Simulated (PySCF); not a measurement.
C$_{3}$H$_{12}$AlN, triplet, at a GFN2-xTB geometry (such geometries of metal compounds can be far from the true shape) (a higher spin typed on purpose: for a closed-shell molecule this is an excited state). Base run: DF-PBE0/cc-pVDZ run with PySCF.

Here is a job for PySCF.
```python
from pyscf import gto, scf, dft

mol = gto.M(
    atom='''
Al   -0.03663179    0.39915681    0.58790440
C    -0.17493432    1.83392694   -0.98099206
H    -0.30397671    1.49787952   -2.01285811
H     0.73341147    2.44063675   -0.92878706
H    -1.01411264    2.48444060   -0.73098675
C     0.19775771   -1.57416338    1.35614786
H     1.17568708   -1.60376214    1.84470930
H     0.12562416   -2.43061487    0.68115532
H    -0.55719065   -1.69389244    2.13435661
C    -1.86109744   -0.40086464   -0.28777341
H    -2.49059246    0.44141122   -0.54092996
H    -2.33053670   -1.02222218    0.46277468
H    -1.62619721   -0.98225694   -1.17303615
N     1.70780573   -0.30824805   -0.72183217
H     2.36409413   -0.90778269   -0.23523763
H     2.21580267    0.44827182   -1.16516871
H     1.25920433   -0.85680439   -1.45021791
''',
    basis='cc-pvdz',
    spin=2,
    verbose=4,
)

mf = dft.UKS(mol)
mf.xc = 'pbe0'
mf = mf.density_fit(auxbasis='def2-universal-jkfit')
mf.kernel()
```

Variants of this job, named by their change:

```csv
change,ΔE vs base (µEh),grid points,electrons on the grid
base,0.0,193136,50.00000
"grids.atom_grid = (50, 194)",-39.6,112376,50.00039
small_rho_cutoff = 0,0.0,193136,50.00000
"grids.atom_grid = (75, 302)",0.1,247968,49.99996
grids.level = 7,0.3,1032448,50.00000
grids.level = 2,-3.0,120976,49.99999
grids.prune = dft.gen_grid.sg1_prune,-32.7,83472,50.00032
grids.radi_method = gauss_chebyshev,1.4,188728,50.00000
grids.level = 1,1.6,56680,50.00040
grids.radi_method = delley,0.4,208640,50.00000
grids.prune = off,-0.2,306520,50.00000
```

Open shells are given as the SCF converged; they aren't shown to be the lowest states, and a large step between rows can be another state.
